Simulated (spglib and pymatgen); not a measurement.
Simulated powder pattern, Cu Kα1, λ = 1.54056 Å (kinematic, ideal powder, no thermal factors, no anomalous dispersion; the 14 strongest lines at most, above 1 %, up to 2θ = 90°):

| 2θ (°) | I/Imax (%) |
|---|---|
| 29.59 | 57 |
| 35.17 | 100 |
| 42.34 | 37 |
| 44.52 | 12 |
| 46.61 | 16 |
| 48.63 | 11 |
| 52.50 | 7.2 |
| 59.71 | 19 |
| 61.43 | 14 |
| 63.11 | 9.6 |
| 68.04 | 9.1 |
| 71.23 | 7.6 |
| 72.80 | 16 |
| 74.36 | 7.4 |

Problem. To which candidate does the pattern belong?
A. Dy3Sb4Au3, I-43d (No. 220), a = b = c = 9.8801 Å, α = β = γ = 90.00°
B. Dy3Cu3Sb4, I-43d (No. 220), a = b = c = 9.5385 Å, α = β = γ = 90.00°
C. DySbO4, P-1 (No. 2), a = 5.3430 Å, b = 7.4751 Å, c = 7.5804 Å, α = 81.04°, β = 88.17°, γ = 89.69°
D. DySbPd, P6₃mc (No. 186), a = b = 4.5658 Å, c = 7.4291 Å, α = β = 90.00°, γ = 120.00°

Solution. B, Dy3Cu3Sb4, I-43d (No. 220), a = b = c = 9.5385 Å, α = β = γ = 90.00°

Other candidates: DySbPd, DFT-relaxed, Materials Project mp-12041; Dy3Sb4Au3, DFT-relaxed, Materials Project mp-984350; DySbO4, DFT-relaxed, Materials Project mp-1213234.

Structure: Materials Project mp-1189135, relaxed with DFT. Worked out with spglib and pymatgen to 0.01 Å.
